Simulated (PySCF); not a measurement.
Gas-phase reaction: 3 H3SiNH2 + 2 N = 2 SiH2(NH2)2 + H2SiNH

Energies from PySCF, thermal terms from the rigid-rotor harmonic-oscillator model, ideal gas at 1 bar. † marks an energy on the PBE0/def2-TZVP geometry and frequencies; other levels use their own. 6-31G* has spherical d functions here. Open shells (unrestricted): N (multiplicity 4); the rest are closed-shell singlets. No R ln 2 is added for the mirror-image form of SiH2(NH2)2. H3SiNH2, SiH2(NH2)2, H2SiNH: computed as isolated molecules; such fragments, hydroxides, amides, oligomers or adducts are transient or little studied in the gas. The harmonic model lacks anharmonicity and excited electronic states, which grow with temperature; levels with a mode under 35 cm⁻¹ are left out. Internal rotation in H3SiNH2, SiH2(NH2)2 is treated as a harmonic vibration of one conformer, which makes the entropy rough.

ΔH° and ΔS° at 298 K: BLYP/def2-TZVP† -966 kJ, -274 J/K; HF/6-31G* -302 kJ, -278 J/K; M06-2X/def2-TZVP† -933 kJ, -274 J/K; PBE/def2-TZVP† -1011 kJ, -274 J/K; PBE0/def2-TZVP -932 kJ, -274 J/K; r2SCAN/def2-TZVP† -918 kJ, -274 J/K.

### Question
With the heat capacities included, give log10 K (1 bar) at 500, 600, 1200, 1800, 2500 K from BLYP/def2-TZVP†, HF/6-31G*, M06-2X/def2-TZVP†, PBE/def2-TZVP†, PBE0/def2-TZVP, r2SCAN/def2-TZVP†.

### Answer
```
T (K)  BLYP/def2-TZVP†  HF/6-31G*  M06-2X/def2-TZVP†  PBE/def2-TZVP†  PBE0/def2-TZVP  r2SCAN/def2-TZVP†
-----  ---------------  ---------  -----------------  --------------  --------------  -----------------
500               86.5       17.0               83.1            91.2            83.0               81.6
600               69.7       11.7               66.9            73.6            66.7               65.6
1200              27.6       -1.5               26.2            29.6            26.1               25.5
1800              13.5       -5.9               12.6            14.8            12.6               12.2
2500               5.7       -8.4                5.0             6.6             5.0                4.7
```
